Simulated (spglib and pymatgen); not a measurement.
Space group C2/m (No. 12); a = 9.2931 Å, b = 3.4720 Å, c = 6.7207 Å, α = 90.00°, β = 112.55°, γ = 90.00°

```
atom  site  symmetry       x       y       z
----  ----  --------  ------  ------  ------
Mg      2c       2/m  0.5000  0.5000  0.5000
V       4i         m  0.1906  0.0000  0.1536
O       4i         m  0.1916  0.5000  0.0628
O       4i         m  0.0339  0.0000  0.2191
O       4i         m  0.3468  0.0000  0.3875
```

**Question.** Expand the sites to the full conventional cell.

**Answer.** 18 atoms, in fractional coordinates:

```tsv
atom	x	y	z
Mg	0.0000	0.0000	0.5000
Mg	0.5000	0.5000	0.5000
V	0.1906	0.0000	0.1536
V	0.3094	0.5000	0.8464
V	0.6906	0.5000	0.1536
V	0.8094	0.0000	0.8464
O	0.1916	0.5000	0.0628
O	0.3084	0.0000	0.9372
O	0.6916	0.0000	0.0628
O	0.8084	0.5000	0.9372
O	0.0339	0.0000	0.2191
O	0.4661	0.5000	0.7809
O	0.5339	0.5000	0.2191
O	0.9661	0.0000	0.7809
O	0.1532	0.5000	0.6125
O	0.3468	0.0000	0.3875
O	0.6532	0.0000	0.6125
O	0.8468	0.5000	0.3875
```

Structure: Materials Project mp-1176494, relaxed with DFT. Analysis: spglib and pymatgen, 0.01 Å.
